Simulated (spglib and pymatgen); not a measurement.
Input:

```cif
data_Au3Cd3Sm3
_chemical_formula_sum 'Sm3 Cd3 Au3'
_space_group_name_H-M_alt 'P 1'
_space_group_IT_number 1
_cell_length_a 7.74299
_cell_length_b 7.74299
_cell_length_c 4.07368
_cell_angle_alpha 90.000
_cell_angle_beta 90.000
_cell_angle_gamma 120.000
loop_
_space_group_symop_operation_xyz
  'x, y, z'
loop_
_atom_site_label
_atom_site_type_symbol
_atom_site_fract_x
_atom_site_fract_y
_atom_site_fract_z
_atom_site_occupancy
Sm1 Sm 0.59239 0.00000 0.00000 1
Sm2 Sm 0.40761 0.40761 0.00000 1
Sm3 Sm 0.00000 0.59239 0.00000 1
Cd1 Cd 0.25432 0.00000 0.50000 1
Cd2 Cd 0.74568 0.74568 0.50000 1
Cd3 Cd 0.00000 0.25432 0.50000 1
Au1 Au 0.33333 0.66667 0.50000 1
Au2 Au 0.66667 0.33333 0.50000 1
Au3 Au 0.00000 0.00000 0.00000 1
```

Problem. What is the symmetry of this crystal? Give space group, standard cell and sites.

Solution. Hexagonal, point group -6m2, Pearson symbol hP9; the primitive cell holds 9 atoms. Sites, in one of the equivalent choices of origin:

Space group P-62m (No. 189); a = 7.7430 Å, b = 7.7430 Å, c = 4.0737 Å, α = 90.00°, β = 90.00°, γ = 120.00°

```json
[
 {"atom": "Sm", "site": "3f", "symmetry": "m2m", "x": "0.0000", "y": "0.5924", "z": "0.0000"},
 {"atom": "Cd", "site": "3g", "symmetry": "m2m", "x": "0.7457", "y": "0.7457", "z": "0.5000"},
 {"atom": "Au", "site": "2d", "symmetry": "-6..", "x": "0.3333", "y": "0.6667", "z": "0.5000"},
 {"atom": "Au", "site": "1a", "symmetry": "-62m", "x": "0.0000", "y": "0.0000", "z": "0.0000"}
]
```

Coordinates from mp-1206315 of the Materials Project (computed, not measured). Analysis: spglib and pymatgen, 0.01 Å.
